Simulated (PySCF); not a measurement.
Gas-phase reaction: 2 HBNH + H2 ⇌ 2 BH3 + 2 N

Energies from PySCF, thermal terms from the rigid-rotor harmonic-oscillator model, ideal gas at 1 bar. † marks an energy on the PBE0/def2-TZVP geometry and frequencies; other levels use their own. MP2 and CCSD(T) freeze the core. Open shells (unrestricted): N (multiplicity 4); the rest are closed-shell singlets. HBNH: computed as isolated molecules; such fragments, hydroxides, amides, oligomers or adducts are transient or little studied in the gas. MP2 isn't extrapolated to the basis-set limit. CCSD(T) isn't extrapolated to the basis-set limit.

PBE0/def2-TZVP gives ΔH°(298 K) = 1043 kJ.

Problem. What do MP2/def2-SVP†, CCSD(T)/def2-TZVPP†, PBE0/def2-SVP† give?

Solution. MP2/def2-SVP†: 1003 kJ; CCSD(T)/def2-TZVPP†: 980 kJ; PBE0/def2-SVP†: 1053 kJ. For scale, ΔH°(298 K) is 1043 kJ at this level, 1057 kJ at ωB97M-V/def2-TZVP†, and runs from 398 to 1653 kJ over the 20 levels computed († marks an energy on the PBE0/def2-TZVP geometry).
